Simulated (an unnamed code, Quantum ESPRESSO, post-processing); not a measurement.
# O₂ in line between two Sn chains: ballistic transmission, part 4 of 4

Aim: the zero-bias transmission with pwcond for this junction: O₂ in line between two Sn chains.

Quantum ESPRESSO 7.5; plane-wave DFT, PBE, GBRV ultrasoft pseudopotentials; cross-check by the unnamed code with PAW datasets.

So far. Step 2 (Ground state): The run needed 22 iterations to bring the estimated error under 1e-07 Ry; the largest force on any atom, held or free, is 3.50 eV/Å. Step 3 (Transmission with pwcond.x): At no point does T exceed the number of channels.

**5. The same in the unnamed code**

As a check, the same structure is run in the unnamed code.

Level of this step: plane-wave DFT, PBE, unnamed-code PAW (unnamed code).

The input, input.yaml:

```yaml
crystal:
  lattice:
    - [7.5, 0.0, 0.0]
    - [0.0, 7.5, 0.0]
    - [0.0, 0.0, 29.7536]
  atoms:
    - { symbol: Sn, position: [0.5, 0.5, 0.0] }
    - { symbol: Sn, position: [0.5, 0.5, 0.0924257905] }
    - { symbol: Sn, position: [0.5, 0.5, 0.184851581] }
    - { symbol: Sn, position: [0.5, 0.5, 0.2772773715] }
    - { symbol: Sn, position: [0.5, 0.5, 0.369703162] }
    - { symbol: O, position: [0.5, 0.5, 0.4319410088] }
    - { symbol: O, position: [0.5, 0.5, 0.4756332007] }
    - { symbol: Sn, position: [0.5, 0.5, 0.5378710475] }
    - { symbol: Sn, position: [0.5, 0.5, 0.630296838] }
    - { symbol: Sn, position: [0.5, 0.5, 0.7227226285] }
    - { symbol: Sn, position: [0.5, 0.5, 0.815148419] }
    - { symbol: Sn, position: [0.5, 0.5, 0.9075742095] }
kpoints:
  mp_grid: { grid: [1, 1, 4] }
hamiltonian:
  xc: pbe
scf:
  occupations: { method: fermi_dirac, width: 0.1 }
  convergence: { dr2_threshold: 1.0e-08 }
output:
  transmission:
    leads: [[0, 1]]
    e_range: [-2.0, 2.0]
    de: 0.05
    kmesh: [1, 1]
    reduced_basis: true
  write_potential: true
  write_density: true
  volumetric_format: npy
  elf: true
```

The run is started by

```
dft run input.yaml --threads 2 --pin off --max-ram 4096MiB --backend cpu --events-out ev --progress --plain --runs-dir out
```

Numbers of over 12 decimals in the logs are rounded to 6 here.

Output:

```text
Engine: dft, aarch64-unknown-linux-gnu
Pseudopotentials: kind: paw
Pseudopotential: Sn, paw, valence charge 14, recommended cutoff 420 eV (normal), Sn.paw
Pseudopotential: O, paw, valence charge 6, recommended cutoff 420 eV (normal), O.paw
Functional definition: PBE
  parameter kappa = 0.804
  parameter beta = 0.066725
  exchange = pbe_x(kappa = kappa, mu = beta*pi^2/3)
  correlation = pbe_c(beta = beta)
Crystal: 12 atoms, lattice volume = 1673.640 Å³
Basis set: ecut = 420 eV, 32731 PW (Γ)
Bands: 92, of which v1, the nominal top of the filled ones, is band 76 counted from 1 (75 counted from 0)
Symmetry: 16 space group operations
Space group: P4/mmm (ITA 123), of the structure as read, at distance tolerance 1.2e-4 Å
k-points: 3 of 4
Non-local potential: Sn, projectors of the file, l = 0: 2, l = 1: 2, l = 2: 2, l = 3: 2
Non-local potential: O, projectors of the file, l = 0: 2, l = 1: 2, l = 2: 1
PAW form: soft (Blöchl's): semilocal exchange-correlation on the pseudo side does not see the compensation charge
PAW one-centre angular grid: Sn, 590 points (default); XC on 64 Gauss nodes
PAW one-centre angular grid: O, 110 points (default); XC on 64 Gauss nodes
Initial density: superposition of atomic densities (neutral atoms: chi_scale 0, normalization atom), corrected by the library's trained network
Initial wavefunctions: pseudopotential atomic-orbital guess
Functional: x = pbe(κ = 0.804, μ = 0.219515), c = pbe(β = 0.066725)
SCF iter   1: F=—  HF=-61357.828588 eV  |F-HF|=—  |Δ(HF+E_count)|=         —  Δρ=5.47e-3  dr2=6.33e0  ethr=1.77e-3  ⟨swp⟩=6.7  Hψ=1197  notcnv=0
preconditioner: auto → LDOS  [metal: Δε(μ)=0.073 eV  Ē_g=5.717 eV  σ=0.100 eV  W_gap=0.18  n_scr=156 (ndim 8)  ℏωp=6.3 eV  f_vac=0.644  D(μ)=11.21/eV (n_scr^D=38)  β→1.0]
SCF iter   2: F=—  HF=-61357.589356 eV  |F-HF|=—  |Δ(HF+E_count)|=   2.39e-1  Δρ=3.09e-3  dr2=1.24e0  ethr=1.77e-3  ⟨swp⟩=3.3  Hψ=395  notcnv=0
SCF iter   3: F=—  HF=-61357.530930 eV  |F-HF|=—  |Δ(HF+E_count)|=   5.84e-2  Δρ=1.37e-3  dr2=3.94e-1  ethr=8.15e-4  ⟨swp⟩=3.0  Hψ=472  notcnv=0
SCF iter   4: F=—  HF=-61357.509695 eV  |F-HF|=—  |Δ(HF+E_count)|=   2.12e-2  Δρ=5.05e-4  dr2=2.21e-2  ethr=2.59e-4  ⟨swp⟩=2.0  Hψ=279  notcnv=0
SCF iter   5: F=—  HF=-61357.508386 eV  |F-HF|=—  |Δ(HF+E_count)|=   1.31e-3  Δρ=1.69e-4  dr2=1.11e-3  ethr=1.45e-5  ⟨swp⟩=2.0  Hψ=340  notcnv=0
SCF iter   6: F=—  HF=-61357.508385 eV  |F-HF|=—  |Δ(HF+E_count)|=   1.03e-6  Δρ=5.04e-5  dr2=1.34e-4  ethr=7.33e-7  ⟨swp⟩=2.0  Hψ=480  notcnv=0
SCF iter   7: F=—  HF=-61357.508398 eV  |F-HF|=—  |Δ(HF+E_count)|=   1.30e-5  Δρ=1.93e-5  dr2=2.53e-5  ethr=8.80e-8  ⟨swp⟩=2.0  Hψ=362  notcnv=0
SCF iter   8: F=—  HF=-61357.508401 eV  |F-HF|=—  |Δ(HF+E_count)|=   3.20e-6  Δρ=5.99e-6  dr2=1.30e-6  ethr=1.66e-8  ⟨swp⟩=2.7  Hψ=458  notcnv=0
SCF iter   9: F=—  HF=-61357.507984 eV  |F-HF|=—  |Δ(HF+E_count)|=   4.17e-4  Δρ=2.02e-6  dr2=1.05e-7  ethr=8.56e-10  ⟨swp⟩=2.0  Hψ=453  notcnv=0
SCF iter  10: F=—  HF=-61357.507984 eV  |F-HF|=—  |Δ(HF+E_count)|=   4.11e-8  Δρ=6.62e-7  dr2=1.13e-8  ethr=6.91e-11  ⟨swp⟩=2.0  Hψ=480  notcnv=0
SCF iter  11: F=-61357.507984 eV  HF=-61357.507984 eV  |F-HF|=1.28e-9  |Δ(HF+E_count)|=   6.39e-9  Δρ=2.63e-7  dr2=2.61e-9  ethr=6.58e-12  ⟨swp⟩=7.0  Hψ=756  notcnv=0
SCF 1 converged in 11 iterations: F = -61357.507984 eV  dr2 = 2.61e-9
  greatest PAW one-centre occupation: 0.992 electrons in one spin orbital (limit 2), on the Sn atom at site 7 (counted from 0), in its partial waves of l = 2
transmission: 38 of 228 steps passed
transmission: 76 of 228 steps passed
[...]
transmission: 228 of 228 steps passed
WARN: The output density's exchange-correlation potential varies sharply where the density is thin. Do not read a vacuum level from v_tot or v_xc, or from such a field of the output density. On a cell that repeats whose density bears no net charge and no dipole along the vacuum's axis use v_es (v_loc + v_h of the components); under efield.dipole_correction with no amplitude use v_es + v_field, which holds any externa [...]
SCF converged after 11 iterations
Free energy (F): -61357.507984 eV
Harris-Foulkes:  -61357.507984 eV  (|F-HF|=1.28e-9)
Internal energy: -61357.125309 eV  (E = F + TS)
E sigma→0 (E₀):  -61357.316647 eV
Entropy (-TS):   -0.382674 eV (-31.890 meV/atom)
Fermi energy:    -1.690052 eV
--- Per-component energies (eV) ---
  E_band       = -2677.305463
  E_kinetic    = 2207.963369
  E_local      = -27507.403594  (includes V_loc(G=0)·N_el)
  E_nonlocal   = -227.762606
  E_hartree    = 13790.004960
  E_xc         = -3960.962489
  E_vxc        = -1129.359625  (∫ρ·V_xc dr)
  E_paw        = -41664.638294  (= ΣΔE_a)
  E_vpaw       = -3600.758121  (= ΣTr[D̂ρ^β])
  E_aug_tail   = 0.004822  (compensation charges beyond the density's cutoff)
  E_ewald      = -3994.331478
  E_smearing   = -0.382674  (= −TS)
  E_closure    = -0.000000  (closes the sum)
  Σ components = -61357.507984   (vs F -61357.507984, Δ=0.00e0)
--- Band table (eV) ---
  k-point 0: bands = [... 72 lower, -2.2557, -2.0901, -2.0901, -1.6122, -1.6122, -1.3831, -1.3831, -0.6732, ... 12 higher]
  k-point 1: bands = [... 72 lower, -2.1861, -2.0348, -2.0348, -1.7015, -1.7015, -1.2835, -1.2835, -0.8898, ... 12 higher]
  k-point 2: bands = [... 72 lower, -1.9853, -1.9697, -1.9697, -1.7861, -1.7861, -1.1867, -1.1867, -1.1158, ... 12 higher]
--- Transmission ---
  basis      : 497 plane waves across, 38 finite elements along
  points     : 1, standing for a mesh of 1 x 1
  energies   : 81 from -2.000000 to 2.000000 eV about the Fermi level, 0.050000 eV apart; the leads are filled to 0.000000 eV, and channels, transmission and decay are at 0.000000 eV
  crystal 0  : Sn1, at the sites [0, 1], period 2.7500 Å, over 27.50 Å; its Hamiltonian steps by up to 27.0 meV: too much for a lead, lay more layers or, if its atoms are ordered, name the step of that order
    offset         : up to 0.0000 Å between an atom of the period and one for which it stands
    channels       : 3.000000e0 a spin
    conductance    : none, the energies end too early or step too widely for 300 K: set another output.transmission.e_range or a lower de, or, where they end at an eighth of basis.ecutwfc, a higher one
  junction   : crystal 0 to crystal 0, -0.68 to 26.33 Å
    transmission   : 1.150056e0 a spin
    error estimate : 1.600841e-4 a spin from the reduction of the transverse basis, at the most 5.251522e-4 at -0.600000 eV
    conductance    : none, the energies end too early or step too widely for 300 K: set another output.transmission.e_range or a lower de, or, where they end at an eighth of basis.ecutwfc, a higher one
```

The job ended after 57 s (2 threads of Arm Neoverse V2, shared host; peak memory 2.3 GiB).

Numbers from this step:

```
free energy                                  : -61357.5080 eV
energy at zero smearing                      : -61357.3166 eV
smearing term TS                             : 0.3827 eV
Fermi energy                                 : -1.690 eV
symmetry operations                          : 16
transmission at the Fermi level, one spin    : 1.150
step of the lead's Hamiltonian over a period : 27 meV
```

Per spin. Table of transmission by energy, zero at the Fermi level:

```csv
energy (eV),transmission
-2.00,0.109
-1.90,0.118
-1.80,0.127
-1.70,0.135
-1.55,0.147
-1.45,0.155
-1.35,0.162
-1.25,0.169
-1.15,0.176
-1.05,0.183
-0.90,0.193
-0.80,0.219
-0.70,0.409
-0.60,0.579
-0.50,0.729
-0.40,0.865
-0.25,1.03
-0.15,1.11
-0.05,1.15
0.00,1.15
0.05,1.15
0.15,1.12
0.25,1.08
0.40,1.01
0.50,0.969
0.60,0.931
0.70,0.900
0.80,0.874
0.90,0.854
1.05,0.829
1.15,0.816
1.25,0.803
1.35,0.791
1.45,0.779
1.55,0.766
1.70,0.745
1.80,0.729
1.90,0.711
2.00,0.689
```

Per spin. Open channels against energy, zero at the Fermi level:

energy (eV), open channels and a bar from the least value:
```
   -2.000       1.00 
   -1.800       1.00 
   -1.600       1.00 
   -1.400       1.00 
   -1.200       1.00 
   -1.000       1.00 
   -0.800       3.00 ##############################
   -0.600       3.00 ##############################
   -0.400       3.00 ##############################
   -0.200       3.00 ##############################
    0.000       3.00 ##############################
    0.200       3.00 ##############################
    0.400       3.00 ##############################
    0.600       3.00 ##############################
    0.800       3.00 ##############################
    1.000       3.00 ##############################
    1.200       3.00 ##############################
    1.400       3.00 ##############################
    1.600       3.00 ##############################
    1.800       3.00 ##############################
    2.000       3.00 ##############################
```

Valence density in the ca plane at fractional y = 0.500, with atoms of Sn and O within 0.2 Å of it. It is the smooth field of the valence electrons, not physical close to the nuclei.

Ten steps, logarithmic in the rise over the least value, from '0' (0 e/Å³) to '9' (14 e/Å³), each cell a mean:
```
00000000000000000000000000000000000000000000
00000000000000000000000000000000000000000000
00000000000000000000000000000000000000000000
00000000000000000000000000000000000000000000
00000000000000000000000000000000000000000000
00000000000010000000000000000000000000000100
11112211111122111112211111001111122111112221
11234432112444211234432233223322344321124442
22367753224787422357863466556643687532247874
32479974235898632479974578668854799742358985
22479964225898532368974577667754798632358985
22246642223565322246643345445433466422235653
11123321112232211123321122112211233211122322
00011110001111100011110000000000111100011111
00000000000000000000000000000000000000000000
00000000000000000000000000000000000000000000
00000000000000000000000000000000000000000000
00000000000000000000000000000000000000000000
00000000000000000000000000000000000000000000
00000000000000000000000000000000000000000000
```
Columns run along c (16.0 Å, from fractional 0.13 to 0.67 of the cell), rows up along a (7.5 Å). Atoms in or near the plane, at fractional coordinates: Sn at (0.18, 0.50), Sn at (0.28, 0.50), Sn at (0.37, 0.50), O at (0.43, 0.50), O at (0.48, 0.50), Sn at (0.54, 0.50), Sn at (0.63, 0.50).

ELF in the ca plane at fractional y = 0.500, with atoms of Sn and O within 0.2 Å of it. It is the smooth field of the valence electrons, not physical close to the nuclei.

Values, 11 rows by 16 columns, each cell a mean:
```
0.01 0.01 0.01 0.01 0.02 0.01 0.01 0.01 0.00 0.00 0.00 0.01 0.01 0.01 0.02 0.01
0.10 0.15 0.15 0.12 0.23 0.15 0.10 0.18 0.04 0.00 0.00 0.09 0.18 0.09 0.21 0.19
0.29 0.41 0.40 0.32 0.53 0.38 0.32 0.49 0.11 0.02 0.03 0.24 0.50 0.25 0.49 0.46
0.46 0.43 0.48 0.44 0.47 0.46 0.43 0.45 0.27 0.21 0.31 0.29 0.48 0.39 0.51 0.46
0.44 0.22 0.32 0.38 0.20 0.36 0.34 0.20 0.49 0.60 0.74 0.30 0.21 0.37 0.29 0.24
0.41 0.08 0.22 0.34 0.03 0.30 0.26 0.04 0.47 0.57 0.58 0.26 0.05 0.34 0.18 0.11
0.46 0.29 0.38 0.41 0.29 0.39 0.37 0.29 0.45 0.52 0.69 0.30 0.31 0.38 0.36 0.31
0.43 0.47 0.50 0.43 0.53 0.47 0.43 0.51 0.21 0.11 0.18 0.29 0.54 0.37 0.54 0.50
0.23 0.34 0.33 0.26 0.46 0.31 0.25 0.41 0.09 0.01 0.02 0.20 0.41 0.20 0.42 0.39
0.06 0.09 0.09 0.07 0.15 0.09 0.06 0.11 0.03 0.00 0.00 0.06 0.10 0.05 0.13 0.12
0.00 0.00 0.00 0.00 0.00 0.00 0.00 0.00 0.00 0.00 0.00 0.00 0.00 0.00 0.00 0.00
```
Columns run along c (16.0 Å, from fractional 0.13 to 0.67 of the cell), rows up along a (7.5 Å). Atoms in or near the plane, at fractional coordinates: Sn at (0.18, 0.50), Sn at (0.28, 0.50), Sn at (0.37, 0.50), O at (0.43, 0.50), O at (0.48, 0.50), Sn at (0.54, 0.50), Sn at (0.63, 0.50).

The unnamed code finds T = 1.15 against pwcond's 1.13.

**6. All levels side by side**

All levels:

```csv
step,T at the Fermi level (per spin),conductance (G0),r.m.s. T(E) from the first,CPU time of the step (s),peak memory (GiB)
unnamed code,1.15,-,0,111.5,2.257
pwcond,1.132,1.132,0.04368,-,-
"pwcond, changed setting",1.137,1.137,0.04419,-,-
```

Per spin. Table of transmission by energy, zero at the Fermi level:

```csv
energy (eV),unnamed code,pwcond,"pwcond, changed setting"
-2.00,0.109,0.108,0.108
-1.90,0.118,0.118,0.118
-1.80,0.127,0.127,0.127
-1.70,0.135,0.135,0.135
-1.60,0.143,0.143,0.143
-1.50,0.151,0.150,0.150
-1.40,0.158,0.157,0.157
-1.20,0.173,0.170,0.170
-1.10,0.179,0.177,0.177
-1.00,0.186,0.183,0.183
-0.90,0.193,0.189,0.189
-0.80,0.219,0.209,0.209
-0.70,0.409,0.389,0.388
-0.60,0.579,0.551,0.551
-0.50,0.729,0.697,0.698
-0.40,0.865,0.866,0.867
-0.30,0.984,1.02,1.02
-0.20,1.08,1.12,1.12
-0.10,1.13,1.14,1.15
0.00,1.15,1.13,1.14
0.10,1.14,1.11,1.11
0.20,1.10,1.09,1.10
0.30,1.06,1.08,1.09
0.40,1.01,1.09,1.09
0.50,0.969,1.21,1.21
0.60,0.931,0.867,0.869
0.70,0.900,0.911,0.916
0.80,0.874,0.898,0.903
0.90,0.854,0.877,0.882
1.00,0.837,0.855,0.860
1.10,0.822,0.835,0.840
1.20,0.809,0.818,0.822
1.40,0.785,0.788,0.792
1.50,0.772,0.773,0.777
1.60,0.759,0.758,0.762
1.70,0.745,0.741,0.745
1.80,0.729,0.723,0.727
1.90,0.711,0.703,0.708
2.00,0.689,0.682,0.686
```

**7. By hand**

G = 1.13 × 77.48 µS = 87.7 µS a cell, a resistance of 11.4 kΩ.

**8. What came out**

| Property | Result |
| --- | --- |
| conductance from T at the Fermi level, a cell (G₀ = 2e²/h) | 1.13 G₀ |
| lead channels per spin | 3.00 |
| the same conductance by the unnamed code | 1.15 G₀ |

What this shows: The junction conducts 1.13 G₀ a cell at the Fermi level (PBE, GBRV ultrasoft). At the Fermi level the junction passes 38 % of what the leads offer. At the Fermi level pwcond and the unnamed code differ by 1.6 %, a close match. The unnamed code finds a step of 27 meV across the lead's period inside the junction cell: the lead is too short to be bulk-like, which bears on both codes. Over -2 to 2 eV, T lies between 0.11 and 1.2 per spin. The geometry is as built, not relaxed, and the leads are short.

[Logs are printed without paths, hosts, clocks, repeated set-up lines and the standing remarks that a program may print on its own settings, such as how far it seeks lower states.]

[Hosts, paths, dates, database ids (printed as entryN), source tags and the programs' standing remarks are cut or masked in the printed files.]

[Maps of the electrostatic potential energy from the unnamed code leave out the sawtooth potential of an applied field or a dipole correction, so their vacuum need not be flat; planar profiles and work functions include it.]
